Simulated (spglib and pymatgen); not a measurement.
Space group P6₃/mmc (No. 194); a = b = 10.0002 Å, c = 3.8713 Å, α = β = 90.00°, γ = 120.00°

```
atom  site  symmetry       x       y       z
----  ----  --------  ------  ------  ------
Pm      2d      -6m2  0.6667  0.3333  0.2500
Br      6h       mm2  0.2092  0.4183  0.2500
```

Q: How many optical modes are there at Γ, of which symmetry, and which show in IR and Raman spectra?

A: Point group 6/mmm, 8 atoms in the primitive cell, 24 modes. Γ = A1g + A2g + 2B1g + E1g + 3E2g + 2A2u + B1u + B2u + 3E1u + E2u. Acoustic: A2u + E1u. IR active: A2u + 2E1u. Raman active: A1g + E1g + 3E2g. Silent: A2g + 2B1g + B1u + B2u + E2u. (Labels as in phonopy's character tables, standard setting.)

The structure is the DFT-relaxed one (GGA, GGA+U or r2SCAN) of Materials Project entry mp-862986. Analysis: spglib and pymatgen, 0.01 Å.
